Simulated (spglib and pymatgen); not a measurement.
# Rb₂ZnCl₄ in Pna2₁

```cif
data_Cl16Rb8Zn4
_chemical_formula_sum 'Rb8 Zn4 Cl16'
_space_group_name_H-M_alt 'Pna21'
_space_group_IT_number 33
_space_group_name_Hall 'P 2c -2n'
_cell_length_a 9.27367
_cell_length_b 12.77601
_cell_length_c 7.22393
_cell_angle_alpha 90.000
_cell_angle_beta 90.000
_cell_angle_gamma 90.000
loop_
_space_group_symop_operation_xyz
  'x, y, z'
  '-x, -y, z+1/2'
  '-x+1/2, y+1/2, z+1/2'
  'x+1/2, -y+1/2, z'
loop_
_atom_site_label
_atom_site_type_symbol
_atom_site_symmetry_multiplicity
_atom_site_Wyckoff_symbol
_atom_site_fract_x
_atom_site_fract_y
_atom_site_fract_z
_atom_site_occupancy
Rb1 Rb 4 a 0.12538 0.08143 0.24578 1
Rb2 Rb 4 a 0.01419 0.32282 0.74605 1
Zn1 Zn 4 a 0.22411 0.42227 0.24990 1
Cl1 Cl 4 a 0.17982 0.84863 0.00604 1
Cl2 Cl 4 a 0.31528 0.33965 0.00008 1
Cl3 Cl 4 a 0.48218 0.08500 0.25613 1
Cl4 Cl 4 a 0.18103 0.08673 0.74143 1
```

Q: What layers does a cut along (001) meet, and what is the surface unit cell?

A: Surface mesh 9.274 Å × 12.776 Å, angle 90.0°, area 118.48 Å². The stacking repeats (up to a lateral shift) every 7.224 Å. Layers (atoms within 0.1 Å grouped), per mesh:

```
layer  height (Å)        atoms  formal charge  gap to next (Å)
-----  ----------  -----------  -------------  ---------------
1            0.02          Cl4             -4             1.77
2            1.79  Cl4 Rb4 Zn2             +4             1.84
3            3.63          Cl4             -4             1.77
4            5.40  Cl4 Rb4 Zn2             +4             1.84
```

With formal charges Rb +1, Zn +2, Cl -1: every repeat unit of whole layers carries a dipole, Tasker type III (polar); the ideal cut needs charge compensation.

Coordinates from mp-616185 of the Materials Project (computed, not measured). Analysis: spglib and pymatgen, 0.01 Å.
